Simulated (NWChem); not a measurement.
System meant: CH$_{3}$CuFO, doublet; SMILES C[O][Cu][F]

The following NWChem deck was run.

```
start job
memory heap 200 mb stack 900 mb global 1100 mb
geometry units angstroms noautoz
  Cu     0.095216    -0.470100     0.000743
  F     -0.174045    -2.182227    -0.003082
  O      0.435238     1.246680     0.007243
  C     -0.400370     2.345676     0.004908
  H     -1.068877     2.347018     0.888888
  H      0.181328     3.283809     0.009332
  H     -1.062774     2.350244    -0.883514
end
basis spherical
  * library def2-svp
end
dft
  odft
  mult 2
  xc xpbe96 cpbe96
  iterations 4
  mulliken
end
task dft energy
```

End of the output:

```
     --------------------------
     Expectation value of S2:
     --------------------------
      <S2> =      0.7512 (Exact =     0.7500)

 center of mass
 --------------
 x =   0.03473764 y =  -0.20709695 z =   0.00000000

 moments of inertia (a.u.)
 ------------------
         774.535593948047           0.000002525076           0.000000000000
           0.000002525076          35.380989321254           0.000000000000
           0.000000000000           0.000000000000         798.610478063291

     Multipole analysis of the density
     ---------------------------------

     L   x y z        total         alpha         beta         nuclear
     -   - - -        -----         -----         ----         -------
     0   0 0 0     -0.000000    -28.000000    -27.000000     55.000000

     1   1 0 0     -0.358555     -0.117184     -0.241371     -0.000000
     1   0 1 0     -1.691143      0.326166     -2.017309      0.000000
     1   0 0 1     -0.000000     -0.000000     -0.000000      0.000000

     2   2 0 0    -23.410013    -21.294390    -20.867294     18.751671
     2   1 1 0     -0.755279      3.386737      4.299725     -8.441740
     2   1 0 1     -0.000000     -0.000000     -0.000000      0.000000
     2   0 2 0    -21.106472   -224.098855   -213.277286    416.269669
     2   0 1 1      0.000000      0.000000      0.000000      0.000000
     2   0 0 2    -22.474516    -14.421068    -13.662609      5.609161

 ------------------------------------------------------------------------
 dft energy failed                                                                                  0
 ------------------------------------------------------------------------
 ------------------------------------------------------------------------
  current input line :
    22: task dft energy
 ------------------------------------------------------------------------
 ------------------------------------------------------------------------
 This type of error is most commonly associated with calculations not reaching convergence criteria
 ------------------------------------------------------------------------
 For more information see the NWChem manual at https://nwchemgit.github.io

0:dft energy failed:Received an Error in Communication
```

Problem. Find the fault in this run and fix the input.

Solution. The run did not converge; its last values are not results. Cause: the SCF was allowed too few iterations. This input runs:
```
start job
memory heap 200 mb stack 900 mb global 1100 mb
geometry units angstroms noautoz
  Cu     0.095216    -0.470100     0.000743
  F     -0.174045    -2.182227    -0.003082
  O      0.435238     1.246680     0.007243
  C     -0.400370     2.345676     0.004908
  H     -1.068877     2.347018     0.888888
  H      0.181328     3.283809     0.009332
  H     -1.062774     2.350244    -0.883514
end
basis spherical
  * library def2-svp
end
dft
  odft
  mult 2
  xc xpbe96 cpbe96
  iterations 150
  mulliken
end
task dft energy
```
It converges to -1854.61007 Ha (PBE/def2-SVP, spin-unrestricted).
